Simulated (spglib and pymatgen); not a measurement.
Space group Immm (No. 71); a = 4.120 Å, b = 5.272 Å, c = 13.249 Å, α = 90.00°, β = 90.00°, γ = 90.00°

```tsv
atom	site	symmetry	x	y	z
Tm	4j	mm2	0.5000	0.0000	0.1674
Te	2a	mmm	0.0000	0.0000	0.0000
S	4i	mm2	0.0000	0.0000	0.2975
```

Q: List all atoms of the conventional cell.

A: 10 atoms, in fractional coordinates:

```json
[
 {"atom": "Tm", "x": "0.0000", "y": "0.5000", "z": "0.3326"},
 {"atom": "Tm", "x": "0.0000", "y": "0.5000", "z": "0.6674"},
 {"atom": "Tm", "x": "0.5000", "y": "0.0000", "z": "0.1674"},
 {"atom": "Tm", "x": "0.5000", "y": "0.0000", "z": "0.8326"},
 {"atom": "Te", "x": "0.0000", "y": "0.0000", "z": "0.0000"},
 {"atom": "Te", "x": "0.5000", "y": "0.5000", "z": "0.5000"},
 {"atom": "S", "x": "0.0000", "y": "0.0000", "z": "0.2975"},
 {"atom": "S", "x": "0.0000", "y": "0.0000", "z": "0.7025"},
 {"atom": "S", "x": "0.5000", "y": "0.5000", "z": "0.2025"},
 {"atom": "S", "x": "0.5000", "y": "0.5000", "z": "0.7975"}
]
```

The structure is the DFT-relaxed one (GGA, GGA+U or r2SCAN) of Materials Project entry mp-1216554. Worked out with spglib and pymatgen to 0.01 Å.
